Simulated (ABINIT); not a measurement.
# Ga2O3 (R-3c): Bethe-Salpeter spectra with ABINIT, part 2 of 2

Aim: the absorption spectrum of Ga2O3 (R-3c) with electron-hole interaction, and what each part of the kernel does.

ABINIT 10.8.3; PBE and many-body steps on it, plane waves. Known limits of the many-body steps: not at the basis limit; no spin-orbit coupling; bindings not settled in the k mesh.

So far. Step 8 (k mesh (6×6×6)): The lowest state lies at 4.125 eV, 0.368 eV under the direct gap. Step 9 (Empty states on the mesh, 8×8×8 mesh, 74 bands): On this mesh the gap is 2.836 eV.

## (10) k mesh (8×8×8)

This step: Bethe-Salpeter equation on PBE with a scissors shift, plane waves, norm-conserving pseudopotentials.

Contents of run.abi:

```
acell 3*1.0 Angstrom
rprim 
  2.498699193881 1.442624652211 4.483549768500
  -2.498699193881 1.442624652211 4.483549768500
  0.000000000000 -2.885249304422 4.483549768500
ntypat 2
znucl 31 8
natom 10
typat 1 1 1 1 2 2 2 2 2 2
xred 
  0.855585580000 0.855585580000 0.855585580000
  0.644414420000 0.644414420000 0.644414420000
  0.144414420000 0.144414420000 0.144414420000
  0.355585580000 0.355585580000 0.355585580000
  0.750000000000 0.446832820000 0.053167180000
  0.446832820000 0.053167180000 0.750000000000
  0.053167180000 0.750000000000 0.446832820000
  0.250000000000 0.553167180000 0.946832820000
  0.946832820000 0.250000000000 0.553167180000
  0.553167180000 0.946832820000 0.250000000000
pp_dirpath "pseudos"
pseudos "Ga.upf, O.upf"
ecut 45
ngkpt 8 8 8
nshiftk 1
shiftk 0 0 0
kptopt 1
chksymbreak 0
istwfk *1
occopt 1
irdwfk 1
optdriver 99
bs_calctype 1
mbpt_sciss 1.427 eV
bs_loband 59
nband 61
bs_exchange_term 1
bs_coulomb_term 21
bs_coupling 0
bs_algorithm 1
bs_freq_mesh 0 7 0.05 eV
zcut 0.1 eV
ecuteps 3
ecutwfn 22.5
inclvkb 2
mdf_epsinf 4.14
irdden 1
indata_prefix "in"
outdata_prefix "out"
tmpdata_prefix "tmp"
```

Launch:

```
> OMP_NUM_THREADS=1 mpirun -n 8 abinit run.abi > log
```

The job ended after 57 s (8 MPI ranks of Arm Neoverse V2, shared host; peak memory 8 GiB; 7.6 min of CPU time).

This step gave:

- direct gap of the transition levels: 4.493 eV
- transitions in the window: 1024
- first strong exciton (over a fiftieth of the strongest listed): 4.210 eV
- lowest state: 4.210 eV
- binding of the lowest state below the direct gap: 0.2829 eV
- Coulomb term of one mesh cell: 0.2685 eV

The binding is 1.1 times the screened Coulomb term of one mesh cell (0.27 eV), so it is not shown settled.

The lowest state lies at 4.210 eV, 0.283 eV under the direct gap.

The ε₂ has structure finer than the step of the table below, so its rows give means over 0.2 eV, whole bins alone (the curve runs from 0 to 6.95 eV). Peaks (eV: height): BSE 4.55: 0.888, 5.35: 0.864, 6.10: 0.803; no electron-hole interaction 4.95: 0.532, 5.90: 0.723, 6.65: 0.740; Kohn-Sham, no shift 3.50: 0.532, 4.45: 0.731, 5.20: 0.742, 6.00: 0.686, 6.75: 0.611.

Mean over the three Cartesian directions of q; broadening 0.1 eV; transition window only. Limits: finite bands, cutoff and mesh; no spin-orbit coupling; exciton not shown settled in the k mesh. Table of ε₂ by photon energy; means over each step:

```
photon energy (eV)      BSE  no electron-hole interaction  Kohn-Sham, no shift
               0.2   3.0e-4                        2.3e-4               5.0e-4
               0.4   6.1e-4                        4.2e-4              0.00102
               0.6   9.3e-4                        6.6e-4              0.00156
               0.8  0.00128                        8.8e-4              0.00214
               1.0  0.00163                       0.00114              0.00279
               1.2  0.00204                       0.00140              0.00353
               1.4  0.00247                       0.00169              0.00443
               1.6  0.00296                       0.00200              0.00549
               1.8  0.00352                       0.00237              0.00688
               2.0  0.00420                       0.00277              0.00867
               2.2  0.00499                       0.00322               0.0112
               2.4  0.00600                       0.00375               0.0151
               2.6  0.00724                       0.00439               0.0221
               2.8  0.00883                       0.00517               0.0398
               3.0   0.0110                       0.00618                0.113
               3.2   0.0141                       0.00741                0.138
               3.4   0.0189                       0.00909                0.356
               3.6   0.0270                        0.0114                0.463
               3.8   0.0443                        0.0151                0.287
               4.0    0.103                        0.0214                0.382
               4.2    0.298                        0.0364                0.581
               4.4    0.387                         0.100                0.700
               4.6    0.768                         0.137                0.466
               4.8    0.464                         0.309                0.320
               5.0    0.430                         0.480                0.654
               5.2    0.715                         0.305                0.725
               5.4    0.798                         0.355                0.512
               5.6    0.549                         0.558                0.492
               5.8    0.306                         0.691                0.571
               6.0    0.554                         0.522                0.673
               6.2    0.657                         0.301                0.639
               6.4    0.510                         0.618                0.568
               6.6    0.346                         0.726                0.528
               6.8    0.413                         0.549                0.536
```

The window of bands is narrower than in the first exciton run, so this row is not like for like with it.

## (11) Empty states on the mesh, 10×10×10 mesh, 74 bands

This step: DFT, PBE, plane waves, norm-conserving pseudopotentials.

run.abi: that of step 10 with these lines changed.

```diff
@@ -23,3 +23,3 @@
 ecut 45
-ngkpt 8 8 8
+ngkpt 10 10 10
 nshiftk 1
@@ -28,21 +28,10 @@
 chksymbreak 0
+iscf -2
+irdden 1
 istwfk *1
-occopt 1
-irdwfk 1
-optdriver 99
-bs_calctype 1
-mbpt_sciss 1.427 eV
-bs_loband 59
-nband 61
-bs_exchange_term 1
-bs_coulomb_term 21
-bs_coupling 0
-bs_algorithm 1
-bs_freq_mesh 0 7 0.05 eV
-zcut 0.1 eV
-ecuteps 3
-ecutwfn 22.5
-inclvkb 2
-mdf_epsinf 4.14
-irdden 1
+nband 74
+nbdbuf 6
+tolwfr 1e-09
+nstep 60
+prtvol 0
 indata_prefix "in"
```

Wall time 4.8 min (8 MPI ranks); peak memory 1.9 GiB; 39 min of CPU time.

This step gave:

| Item | Value |
| --- | --- |
| gap | 2.829 eV |
| k of the valence top | -0.2, 0.2, 0 |
| k of the conduction bottom | 0, 0, 0 |
| least direct gap | 3.066 eV |
| k points computed | 116 |
| lowest point of the top converged band, above the valence top | 10.42 eV |

On this mesh the gap is 2.829 eV.

## (12) k mesh (10×10×10)

This step: Bethe-Salpeter equation on PBE with a scissors shift, plane waves, norm-conserving pseudopotentials.

run.abi: that of step 11 with these lines changed.

```diff
@@ -28,10 +28,21 @@
 chksymbreak 0
-iscf -2
+istwfk *1
+occopt 1
+irdwfk 1
+optdriver 99
+bs_calctype 1
+mbpt_sciss 1.427 eV
+bs_loband 59
+nband 61
+bs_exchange_term 1
+bs_coulomb_term 21
+bs_coupling 0
+bs_algorithm 1
+bs_freq_mesh 0 7 0.05 eV
+zcut 0.1 eV
+ecuteps 3
+ecutwfn 22.5
+inclvkb 2
+mdf_epsinf 4.14
 irdden 1
-istwfk *1
-nband 74
-nbdbuf 6
-tolwfr 1e-09
-nstep 60
-prtvol 0
 indata_prefix "in"
```

Elapsed: 2.9 min, on 8 MPI ranks; peak memory 14 GiB; 23 min of CPU time.

This step gave:

```yaml
direct_gap_of_the_transition_levels: 4.493 eV
transitions_in_the_window: 2000
first_strong_exciton_over_a_fiftieth_of_the_strongest_listed: 4.260 eV
lowest_state: 4.260 eV
binding_of_the_lowest_state_below_the_direct_gap: 0.2326 eV
coulomb_term_of_one_mesh_cell: 0.2148 eV
```

The binding is 1.1 times the screened Coulomb term of one mesh cell (0.21 eV), so it is not shown settled.

The lowest state lies at 4.260 eV, 0.233 eV under the direct gap.

The ε₂ has structure finer than the step of the table below, so its rows give means over 0.2 eV, whole bins alone (the curve runs from 0 to 6.95 eV). Peaks (eV: height): BSE 4.50: 0.707, 5.05: 0.861, 5.60: 0.723, 6.40: 0.562; no electron-hole interaction 4.80: 0.400, 5.45: 0.598, 6.05: 0.655; Kohn-Sham, no shift 3.35: 0.403, 4.00: 0.592, 4.65: 0.658, 5.50: 0.674, 6.10: 0.727.

Mean over the three Cartesian directions of q; broadening 0.1 eV; transition window only. Limits: finite bands, cutoff and mesh; no spin-orbit coupling; exciton not shown settled in the k mesh. The ε₂ by photon energy; means over each step:

```
photon energy (eV)      BSE  no electron-hole interaction  Kohn-Sham, no shift
               0.2   3.1e-4                        2.3e-4               5.1e-4
               0.4   6.3e-4                        4.5e-4              0.00104
               0.6   9.5e-4                        6.8e-4              0.00159
               0.8  0.00130                        9.3e-4               0.0022
               1.0  0.00169                       0.00117              0.00287
               1.2  0.00207                       0.00145              0.00367
               1.4  0.00253                       0.00174              0.00453
               1.6  0.00304                       0.00208              0.00562
               1.8  0.00362                       0.00240              0.00701
               2.0  0.00432                       0.00283              0.00882
               2.2  0.00512                       0.00332               0.0114
               2.4  0.00613                       0.00386               0.0152
               2.6  0.00736                       0.00451               0.0219
               2.8  0.00898                       0.00531               0.0371
               3.0   0.0111                       0.00632               0.0923
               3.2   0.0142                       0.00759                0.204
               3.4   0.0188                       0.00929                0.359
               3.6   0.0265                        0.0117                0.294
               3.8   0.0417                        0.0152                0.456
               4.0   0.0847                        0.0213                0.580
               4.2    0.274                        0.0345                0.375
               4.4    0.549                        0.0821                0.492
               4.6    0.515                         0.179                0.631
               4.8    0.525                         0.361                0.491
               5.0    0.772                         0.291                0.536
               5.2    0.612                         0.425                0.587
               5.4    0.439                         0.583                0.636
               5.6    0.680                         0.404                0.622
               5.8    0.628                         0.457                0.586
               6.0    0.467                         0.628                0.697
               6.2    0.537                         0.510                0.669
               6.4    0.547                         0.527                0.613
               6.6    0.505                         0.578                0.647
               6.8    0.448                         0.629                0.577
```

The window of bands is narrower than in the first exciton run, so this row is not like for like with it.

## (13) Triplet (no exchange term)

run.abi: that of step 12 with these lines changed.

```diff
@@ -23,3 +23,3 @@
 ecut 45
-ngkpt 10 10 10
+ngkpt 4 4 4
 nshiftk 1
@@ -34,6 +34,6 @@
 mbpt_sciss 1.427 eV
-bs_loband 59
-nband 61
-bs_exchange_term 1
-bs_coulomb_term 21
+bs_loband 51
+nband 62
+bs_exchange_term 0
+bs_coulomb_term 11
 bs_coupling 0
@@ -45,4 +45,3 @@
 inclvkb 2
-mdf_epsinf 4.14
-irdden 1
+irdscr 1
 indata_prefix "in"
```

Wall time 47 s (8 MPI ranks); peak memory 2 GiB; 6.3 min of CPU time.

The lowest triplet lies at 3.950 eV; without spin-orbit coupling triplets are dark, so no spectrum is read.

## (14) Negative scissors

run.abi: that of step 13 with these lines changed.

```diff
@@ -33,6 +33,6 @@
 bs_calctype 1
-mbpt_sciss 1.427 eV
-bs_loband 51
+mbpt_sciss -3.0 eV
+bs_loband 57
 nband 62
-bs_exchange_term 0
+bs_exchange_term 1
 bs_coulomb_term 11
@@ -40,4 +40,4 @@
 bs_algorithm 1
-bs_freq_mesh 0 7 0.05 eV
-zcut 0.1 eV
+bs_freq_mesh 0 3 0.05 eV
+zcut 0.15 eV
 ecuteps 3
```

Run time: 12 s. Hardware: 8 MPI ranks; peak memory 2 GiB; 99 s of CPU time.

The run ended normally, though the input holds a fault or crude settings.

The fault put into this input: negative scissors.

## (15) The runs together

Times are wall times on 8 MPI ranks of Arm Neoverse V2, shared host. The host was busy with other work, so they are no guide to cost.

```
                       run      mesh  transitions  broadening (eV)  direct gap (eV)  lowest state (eV)  binding (eV)  mesh cell's term (eV)  tallest peak (eV)  height     time
                  excitons     4×4×4         1280              0.1            4.493              3.956         0.537                  0.537               5.25    3.66     48 s
           model screening     4×4×4          128              0.1            4.493              3.965         0.528                  0.537               5.30    1.42    7.7 s
            k mesh (6×6×6)     6×6×6          432              0.1            4.493              4.125         0.368                  0.358               4.75    1.16     20 s
            k mesh (8×8×8)     8×8×8         1024              0.1            4.493              4.210         0.283                  0.268               4.55   0.888     57 s
         k mesh (10×10×10)  10×10×10         2000              0.1            4.493              4.260         0.233                  0.215               5.05   0.861  2.9 min
triplet (no exchange term)     4×4×4         1280              0.1            4.493              3.950         0.543                  0.537                  -       -     47 s
```

## (16) Outcome

```yaml
excitons: lowest state 3.956 eV (not settled in the k mesh)
model_screening: lowest state 3.965 eV (not settled in the k mesh)
k_mesh_6x6x6: lowest state 4.125 eV (not settled in the k mesh)
k_mesh_8x8x8: lowest state 4.210 eV (not settled in the k mesh)
k_mesh_10x10x10: lowest state 4.260 eV (not settled in the k mesh)
triplet_no_exchange_term: lowest state 3.950 eV (not settled in the k mesh)
```

What this shows: On the 4×4×4 mesh the lowest exciton lies at 3.956 eV, 0.537 eV below the direct gap; one cell of the mesh carries a screened Coulomb term of 0.54 eV by a cubic estimate, rough for this lattice, so this binding is not shown settled. Between the two densest meshes the binding falls by 0.94 of the fall in the mesh cell's term (the screened Coulomb energy of a charge repeated on the supercell that the mesh stands for). The binding is still 1.1 times that term, so the mesh does not resolve the exciton and no limit can be drawn. Model screening, against «excitons (4×4×4)»: the lowest state moves by +0.009 eV (keys changed: bs_loband, nband, bs_coulomb_term, irdscr, mdf_epsinf and irdden). k mesh (6×6×6), against «model screening (4×4×4)»: the lowest state moves by +0.160 eV (keys changed: ngkpt). k mesh (8×8×8), against «k mesh (6×6×6)»: the lowest state moves by +0.085 eV (keys changed: ngkpt). k mesh (10×10×10), against «k mesh (8×8×8)»: the lowest state moves by +0.050 eV (keys changed: ngkpt). Triplet (no exchange term), against «excitons (4×4×4)»: the lowest state stays within 0.01 eV (keys changed: bs_exchange_term). Triplets are dark. A rigid shift treats all transitions alike. In the G0W0 table the openings from the upper filled bands to the empty bands at the same k run from +1.43 to +2.20 eV (median +1.92), where the shift is +1.43 eV, so peaks stand off by such differences. Lines within a few meV of each other can be one level split by numerical noise, or distinct levels. Screening is static and electronic alone, and only transitions inside the band window count. The many-body steps are scalar-relativistic: spin-orbit coupling is not in them.

[Paths, hosts, dates, memory and timing lines, banners, echoed tables and standing remarks are left out of the program output.]

[Logs are printed without paths, hosts, clocks, repeated set-up lines and the standing remarks that a program may print on its own settings, such as how far it seeks lower states.]

[Runs of the session that timed out or met a known fault of the program may be left out.]

[Hosts, paths, dates, database ids (printed as entryN), source tags and the programs' standing remarks are cut or masked in the printed files.]

[G0W0 gaps are taken among the corrected bands and points alone; a level outside them can change the order at an edge.]

[Where the unnamed code stands beside ABINIT at settings called matched, ABINIT's density can come from a denser mesh and the files from another edition; pairs whose starting gaps differed by over 0.03 eV were left out, so agreement reads better than it is.]
